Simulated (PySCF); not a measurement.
Precursor series Zr F-OH. Isolated molecules, 0 K electronic values unless said otherwise. One relaxed conformer stands for each flexible species; it need not be the lowest.

The HOMO from two functionals at the same geometries (r2SCAN-D4/def2-SVP), both in PySCF: PBE-D3(BJ)/def2-TZVP and TPSSh-D3(BJ)/def2-TZVP. 

| species | PBE-D3(BJ)/def2-TZVP (eV) | TPSSh-D3(BJ)/def2-TZVP (eV) |
|---|---|---|
| 0 of 4 F replaced by OH | -10.15 | -11.07 |
| 1 of 4 F replaced by OH ([Zr(F)3(OH)]) | -8.49 | -9.27 |
| 2 of 4 F replaced by OH ([Zr(F)2(OH)2]) | -7.84 | -8.61 |
| 3 of 4 F replaced by OH | -7.21 | -7.96 |
| 4 of 4 F replaced by OH | -6.78 | -7.52 |

Over these rows, drawn at random from the members with no instability flagged (it was tested for open shells, ions and some series alone), PBE minus TPSSh-D3(BJ): mean +0.79 eV, from +0.74 eV to +0.92 eV.
